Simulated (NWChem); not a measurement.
```
                SMILES   formula       geometry optimised at
-  -------------------  --------  --------------------------
A       O[Si](O)(F)C=O  CH3FO3Si  B3LYP/6-31G* (spherical d)
B        C=C1C[SiH2]O1   C3H6OSi               PBE0/def2-SVP
C  C(O)([Si@@H](F)O)=O  CH3FO3Si  B3LYP/6-31G* (spherical d)
D          C#CCO[SiH3]   C3H6OSi               PBE0/def2-SVP
```

Problem. Rank by dipole moment, lowest first, as NWChem gives it at B3LYP/def2-TZVP. Flexible species stand in one conformer each, which need not be the lowest.

Solution. D (1.05 D), A (1.38 D), C (1.84 D), B (2.16 D)
